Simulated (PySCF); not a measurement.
Gas-phase reaction: 2 CH₃SiH₂ + C₄H₈ (trans-2-butene) → 2 (CH₃)₃Si

Energies from PySCF (xtb for GFN2), thermal terms from the rigid-rotor harmonic-oscillator model, ideal gas at 1 bar. † marks an energy on the PBE0/def2-TZVP geometry and frequencies; other levels use their own. CCSD(T) freezes the core. Open shells (unrestricted): CH₃SiH₂ (multiplicity 2), (CH₃)₃Si (multiplicity 2); the rest are closed-shell singlets. GFN2 has no spin-polarisation term. B3LYP is the form with VWN-RPA correlation. CH₃SiH₂, (CH₃)₃Si: computed as isolated molecules; such fragments, hydroxides, amides, oligomers or adducts are transient or little studied in the gas. CCSD(T) isn't extrapolated to the basis-set limit. The harmonic model lacks anharmonicity and excited electronic states, which grow with temperature; levels with a mode under 35 cm⁻¹ are left out. Internal rotation in CH₃SiH₂, C₄H₈ (trans-2-butene), (CH₃)₃Si is treated as a harmonic vibration of one conformer, which makes the entropy rough.

```tsv
level	ΔE electronic, kJ	ΔH°(298 K), kJ	ΔS°(298 K), J/K	ΔG°(1400 K), kJ
B3LYP/def2-TZVP†	-213	-190	-153	7
CCSD(T)/def2-SVP†	-192	-169	-153	29
GFN2-xTB	-41	-10	-146	187
HF/def2-TZVP†	-193	-169	-153	28
M06-2X/def2-TZVP†	-248	-225	-153	-27
PBE/def2-SVP	-218	-194	-151	0
PBE/def2-TZVP†	-236	-213	-153	-15
PBE0/def2-QZVP†	-249	-226	-153	-28
PBE0/def2-SVP†	-230	-207	-153	-9
ωB97M-V/def2-TZVP†	-246	-223	-153	-25
ωB97X-V/def2-TZVP†	-246	-223	-153	-25
```
ΔH° is lowest at PBE0/def2-QZVP† and highest at GFN2-xTB. No reference value is set beside these.
